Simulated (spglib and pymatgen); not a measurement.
Ho5Tl3: a form to analyse

Ho$_{5}$Tl$_{3}$: tetragonal, a = 8.0102 Å, b = 8.0102 Å, c = 14.3608 Å, α = 90.00°, β = 90.00°, γ = 90.00°.

Give the spacings of the planes (332) and (2 2 -1) and the angle between them.

d(332) = 1.826 Å, d(2 2 -1) = 2.779 Å, angle between normals 25.9°; both lie in the zone [-1 1 0].

Give the spacings of the planes (0 -1 1) and (031) and the angle between them.

d(0 -1 1) = 6.996 Å, d(031) = 2.625 Å, angle between normals 140.3°; both lie in the zone [-1 0 0].

Give the spacings of the planes (112) and (031) and the angle between them.

d(112) = 4.447 Å, d(031) = 2.625 Å, angle between normals 48.8°; both lie in the zone [-5 -1 3].

Structure: Materials Project mp-1212214, relaxed with DFT. Worked out with spglib and pymatgen to 0.01 Å.
